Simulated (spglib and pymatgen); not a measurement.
Consider the following.

```
CELL_PARAMETERS angstrom
      6.08037     0.00000     0.00000
      0.00000     6.08037     0.00000
      0.00000     0.00000     6.08037
ATOMIC_POSITIONS crystal
  Ce 0.00000 0.50000 0.50000
  Ce 0.50000 0.00000 0.50000
  Ce 0.50000 0.50000 0.00000
  Ga 0.50000 0.50000 0.50000
  Br 0.00000 0.50000 0.00000
  Br 0.50000 0.00000 0.00000
  Br 0.00000 0.00000 0.50000
```

Q: What is the symmetry of this crystal? Give space group, standard cell and sites.

A: Cubic, point group m-3m, Pearson symbol cP7; the primitive cell holds 7 atoms. Sites, in one of the equivalent choices of origin:

Space group Pm-3m (No. 221); a = b = c = 6.0804 Å, α = β = γ = 90.00°

```
atom  site  symmetry       x       y       z
----  ----  --------  ------  ------  ------
Ce      3c    4/mm.m  0.0000  0.5000  0.5000
Ga      1b      m-3m  0.5000  0.5000  0.5000
Br      3d    4/mm.m  0.0000  0.0000  0.5000
```

The structure is the DFT-relaxed one (GGA, GGA+U or r2SCAN) of Materials Project entry mp-569898. (spglib and pymatgen; tolerance 0.01 Å.)
